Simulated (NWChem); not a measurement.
```csv
,SMILES,formula,geometry optimised at
A,F[Se]S,HSeSF,PBE0/def2-SVP
B,[SiH3]CN[SiH3],CH9NSi2,PBE0/def2-SVP
C,C=C(F)[SiH3],C2H5FSi,PBE-D3(BJ)/def2-SVP
D,CC#CB(N)F,C3H5BFN,PBE-D3(BJ)/def2-SVP
```

Rank by dipole moment, lowest first, as NWChem gives it at MN15/6-31G*. Flexible species stand in one conformer each, which need not be the lowest.

B (0.84 D), C (1.28 D), A (2.01 D), D (2.43 D)
